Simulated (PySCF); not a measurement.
Gas-phase reaction: 2 BF + 4 H + C₃H₆ (propylene) ⇌ B(CH₃)₃ + BHF₂

Method: PySCF energies plus ideal-gas RRHO corrections (1 bar). † marks an energy on the PBE0/def2-TZVP geometry and frequencies; other levels use their own. MP2 and CCSD(T) freeze the core. Open shells (unrestricted): H (multiplicity 2); the rest are closed-shell singlets. B3LYP is the form with VWN-RPA correlation. Methyl groups turn as free rotors in B(CH₃)₃. MP2 isn't extrapolated to the basis-set limit; its ΔH°(298 K) is -1485.5 kJ in def2-SVP and -1510.7 kJ in def2-TZVPP. CCSD(T) isn't extrapolated to the basis-set limit. The harmonic model lacks anharmonicity and excited electronic states, which grow with temperature; levels with a mode under 35 cm⁻¹ are left out. Internal rotation in C₃H₆ (propylene) is treated as a harmonic vibration of one conformer, which makes the entropy rough.

ΔH° and ΔS° at 298 K: B3LYP/def2-TZVP† -1536 kJ, -562 J/K; BLYP/def2-TZVP† -1489 kJ, -562 J/K; CCSD(T)/def2-SVP† -1475 kJ, -562 J/K; MP2/def2-SVP† -1486 kJ, -562 J/K; MP2/def2-TZVPP† -1511 kJ, -562 J/K; PBE/def2-SVP -1541 kJ, -562 J/K.

**Question.** With the heat capacities included, give log10 K (1 bar) at 500, 600, 800, 1400, 2500 K from B3LYP/def2-TZVP†, BLYP/def2-TZVP†, CCSD(T)/def2-SVP†, MP2/def2-SVP†, MP2/def2-TZVPP†, PBE/def2-SVP.

**Answer.** 
```tsv
T (K)	B3LYP/def2-TZVP†	BLYP/def2-TZVP†	CCSD(T)/def2-SVP†	MP2/def2-SVP†	MP2/def2-TZVPP†	PBE/def2-SVP
500	130.7	125.9	124.3	125.5	128.1	131.3
600	103.7	99.7	98.4	99.3	101.5	104.2
800	69.9	66.8	65.9	66.6	68.2	70.2
1400	26.1	24.4	23.8	24.2	25.2	26.3
2500	0.3	-0.7	-1.0	-0.8	-0.2	0.5
```
